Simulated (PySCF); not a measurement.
Gas-phase reaction: GeH2Cl2 + HCl → GeHCl3 + 2 H

Energies from PySCF, thermal terms from the rigid-rotor harmonic-oscillator model, ideal gas at 1 bar. † marks an energy on the PBE0/def2-TZVP geometry and frequencies; other levels use their own. MP2 freezes the core. 6-31G* has spherical d functions here. Open shells (unrestricted): H (multiplicity 2); the rest are closed-shell singlets. B3LYP is the form with VWN-RPA correlation. Ge: all electrons, no relativistic terms. MP2 isn't extrapolated to the basis-set limit.

PBE0/def2-TZVP gives ΔH°(298 K) = 360 kJ.

Q: What do PBE0/def2-QZVP†, B3LYP/6-31G*, MP2/def2-TZVPP† give?

A: PBE0/def2-QZVP†: 365 kJ; B3LYP/6-31G*: 376 kJ; MP2/def2-TZVPP†: 348 kJ. For scale, ΔH°(298 K) is 360 kJ at this level, 372 kJ at ωB97M-V/def2-TZVP†, and runs from 274 to 432 kJ over the 20 levels computed († marks an energy on the PBE0/def2-TZVP geometry).
